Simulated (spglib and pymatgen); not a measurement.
Space group P-1 (No. 2); a = 5.898 Å, b = 7.284 Å, c = 7.627 Å, α = 101.17°, β = 90.36°, γ = 98.72°

```csv
atom,site,symmetry,x,y,z
Sr,2i,1,0.3097,0.7253,0.0643
Cd,2i,1,0.6845,0.1677,0.3992
As,2i,1,0.1827,0.2212,0.1794
As,2i,1,0.2076,0.3309,0.6138
O,2i,1,0.0655,0.7748,0.3588
O,2i,1,0.2324,0.3655,0.0298
O,2i,1,0.2130,0.3815,0.3925
O,2i,1,0.3942,0.0830,0.1766
O,2i,1,0.4116,0.1845,0.6244
O,2i,1,0.7140,0.4463,0.2679
O,2i,1,0.9084,0.1030,0.1603
```

Question: List all atoms of the conventional cell.

Answer: 22 atoms, in fractional coordinates:

```csv
atom,x,y,z
Sr,0.3097,0.7253,0.0643
Sr,0.6903,0.2747,0.9357
Cd,0.3155,0.8323,0.6008
Cd,0.6845,0.1677,0.3992
As,0.1827,0.2212,0.1794
As,0.8173,0.7788,0.8206
As,0.2076,0.3309,0.6138
As,0.7924,0.6691,0.3862
O,0.0655,0.7748,0.3588
O,0.9345,0.2252,0.6412
O,0.2324,0.3655,0.0298
O,0.7676,0.6345,0.9702
O,0.2130,0.3815,0.3925
O,0.7870,0.6185,0.6075
O,0.3942,0.0830,0.1766
O,0.6058,0.9170,0.8234
O,0.4116,0.1845,0.6244
O,0.5884,0.8155,0.3756
O,0.2860,0.5537,0.7321
O,0.7140,0.4463,0.2679
O,0.0916,0.8970,0.8397
O,0.9084,0.1030,0.1603
```

Coordinates from mp-1190367 of the Materials Project (computed, not measured). (spglib and pymatgen; tolerance 0.01 Å.)
